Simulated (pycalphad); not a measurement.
CALPHAD calculation (pycalphad, COST 507 light-alloy database (1999)), 1 atm. The database dates from 1999; later assessments differ in places, in temperatures and in the compounds included. Not assessed as a whole: an extrapolation from subsystems, which can miss ternary compounds. Diffusion is slow at the low end, where real alloys seldom reach equilibrium.

Q: How does the equilibrium phase assembly of Al-1.701Zn-0.2032Mg-26.86Cu (wt.%) change on cooling from 827 °C to 87 °C?

A: 
```tsv
T (°C)	phases above	phases below
572.6	liquid	fcc + liquid
542.7	fcc + liquid	ALCU_THETA + fcc + liquid
527.0	ALCU_THETA + fcc + liquid	ALCU_THETA + fcc
264.9	ALCU_THETA + fcc	ALCU_THETA + fcc + LAVES_C14
```
Changes were sought between steps of 20 K, so a narrower field can be missed.

Database names, with the compositions (at.%) that they take in these runs: ALCU_THETA: Al 67 Cu 32; LAVES_C14: Zn 52-66 Mg 33 Al 0-9 Cu 0-6.
